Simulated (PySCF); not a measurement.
Gas-phase reaction: borazine + 3 H = 3 B + 3 NH3

Method: PySCF energies plus ideal-gas RRHO corrections (1 bar). † marks an energy on the PBE0/def2-TZVP geometry and frequencies; other levels use their own. MP2 and CCSD(T) freeze the core. 6-31G* has spherical d functions here. Open shells (unrestricted): H (multiplicity 2), B (multiplicity 2, electronic degeneracy 6); the rest are closed-shell singlets. Spin-orbit splitting is ignored; it lowers the true energy and changes the entropy of B. B3LYP is the form with VWN-RPA correlation. MP2 isn't extrapolated to the basis-set limit; its ΔH°(298 K) is 1617.1 kJ in def2-SVP and 1508.6 kJ in def2-TZVPP. CCSD(T) isn't extrapolated to the basis-set limit. The harmonic model lacks anharmonicity and excited electronic states, which grow with temperature; levels with a mode under 35 cm⁻¹ are left out.

ΔH° and ΔS° at 298 K: B3LYP/6-31G* 1524 kJ, 407 J/K; BLYP/def2-TZVP† 1410 kJ, 406 J/K; CCSD(T)/def2-SVP† 1482 kJ, 406 J/K; HF/def2-TZVP† 1340 kJ, 406 J/K; MP2/def2-SVP† 1617 kJ, 406 J/K; PBE/def2-SVP 1641 kJ, 406 J/K.

**Question.** With the heat capacities included, give log10 K (1 bar) at 500, 600, 1000, 1400, 2500 K from B3LYP/6-31G*, BLYP/def2-TZVP†, CCSD(T)/def2-SVP†, HF/def2-TZVP†, MP2/def2-SVP†, PBE/def2-SVP.

**Answer.** 
| T (K) | B3LYP/6-31G* | BLYP/def2-TZVP† | CCSD(T)/def2-SVP† | HF/def2-TZVP† | MP2/def2-SVP† | PBE/def2-SVP |
|---|---|---|---|---|---|---|
| 500 | -138.0 | -126.1 | -133.6 | -118.8 | -147.7 | -150.3 |
| 600 | -111.5 | -101.6 | -107.9 | -95.5 | -119.6 | -121.8 |
| 1000 | -58.9 | -52.9 | -56.7 | -49.3 | -63.8 | -65.1 |
| 1400 | -36.7 | -32.4 | -35.1 | -29.8 | -40.1 | -41.1 |
| 2500 | -12.8 | -10.3 | -11.8 | -8.9 | -14.7 | -15.2 |
